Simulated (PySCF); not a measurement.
Gas-phase reaction: H3SiOH + C4H8 (isobutene) = (CH3)2SiH2 + CH3CHO (ethanal)

Energies from PySCF, thermal terms from the rigid-rotor harmonic-oscillator model, ideal gas at 1 bar. † marks an energy on the PBE0/def2-TZVP geometry and frequencies. MP2 freezes the core. All species are closed-shell singlets. H3SiOH: computed as isolated molecules; such fragments, hydroxides, amides, oligomers or adducts are transient or little studied in the gas. MP2 isn't extrapolated to the basis-set limit.

```csv
level,"ΔH°(298 K), kJ"
BLYP/def2-TZVP†,?
HF/def2-TZVP†,43
MP2/def2-TZVPP†,?
PBE0/def2-QZVP†,31
ωB97X-V/def2-TZVP†,29
```

Problem. Some entries are withheld; supply them.

Solution. 
- BLYP/def2-TZVP†, ΔH°(298 K), kJ: 26
- MP2/def2-TZVPP†, ΔH°(298 K), kJ: 48
